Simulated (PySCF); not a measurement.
Species: C3H9O, charge 1, multiplicity 1. It need not be the lowest isomer of its formula. SMILES: CC(C)[OH2+]
Geometry from a B3LYP-D3(BJ)/def2-TZVP (unnamed code) optimisation:
```
C
H 1 1.0884
C 1 1.4966 2 113.36
H 3 1.0894 1 111.65 2 174.09
H 3 1.0910 4 110.16 1 125.79
H 3 1.0925 4 108.19 5 116.48
C 1 1.4966 2 113.36 3 -137.11
H 7 1.0894 1 111.65 2 -174.09
H 7 1.0910 8 110.16 1 -125.79
H 7 1.0925 8 108.19 9 -116.48
O 1 1.6223 2 101.88 3 111.44
H 11 0.9745 1 113.58 2 63.17
H 11 0.9745 12 109.74 1 128.33
```
Charge +1, spin multiplicity 1.

Dispersion corrections to the total energy (kcal/mol) from the dftd3 and dftd4 libraries through PySCF: D3(BJ) without and D4 with the three-body term, each with the damping fitted for the functional named.

| functional | D3(BJ) | D4 |
|---|---|---|
| LC-wPBE | -4.40 | (withheld) |
| BP86 | -7.27 | -4.77 |
| HSE06 | (withheld) | -2.85 |
| PW6B95 | -2.17 | -3.20 |
| B2GP-PLYP | (withheld) | -1.53 |
| B2PLYP | -3.66 | -2.61 |
| BHLYP | -6.19 | -3.95 |

**Question.** Some entries are withheld; supply them.

**Answer.** 
- LC-wPBE, D4: -4.11
- HSE06, D3(BJ): -2.96
- B2GP-PLYP, D3(BJ): -2.46
